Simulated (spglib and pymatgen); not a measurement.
A powder of Dy$_{2}$Co$_{7}$B$_{3}$ is hexagonal.

Simulated powder pattern, Cu Kα, λ = 1.54184 Å (kinematic, ideal powder, no thermal factors, no anomalous dispersion; the 18 strongest lines at most, above 1 %, up to 2θ = 90°):

| 2θ (°) | I/Imax (%) |
|---|---|
| 20.46 | 27 |
| 34.83 | 100 |
| 35.82 | 26 |
| 40.93 | 8.3 |
| 41.60 | 89 |
| 41.80 | 5.5 |
| 45.99 | 80 |
| 56.04 | 4.8 |
| 57.61 | 8.2 |
| 61.80 | 5.6 |
| 63.74 | 34 |
| 69.73 | 9.1 |
| 71.56 | 20 |
| 73.54 | 15 |
| 75.92 | 20 |
| 80.79 | 9.7 |
| 84.59 | 4.9 |
| 86.33 | 15 |

### Question
Index the lines and give the lattice centring and cell parameters.

### Answer
Centring P, a = b = 5.013 Å, c = 12.799 Å, α = β = 90.00°, γ = 120.00°. Lines: 20.46° (1 0 -1 0), 34.83° (1 0 -1 4), 35.82° (1 1 -2 0), 40.93° (1 0 -1 5), 41.60° (2 0 -2 0), 41.80° (1 1 -2 3), 45.99° (1 1 -2 4), 56.04° (2 1 -3 0), 57.61° (0008), 61.80° (1 0 -1 8), 63.74° (2 1 -3 4), 69.73° (1 1 -2 8), 71.56° (3 0 -3 4), 73.54° (2 0 -2 8), 75.92° (2 2 -4 0), 80.79° (2 0 -2 9), 84.59° (2 1 -3 8), 86.33° (3 1 -4 4). The structure behind the pattern has space group P6/mmm (No. 191); the lines alone need not fix it.

Structure: Materials Project mp-569158, relaxed with DFT. By spglib and pymatgen, symprec 0.01 Å.
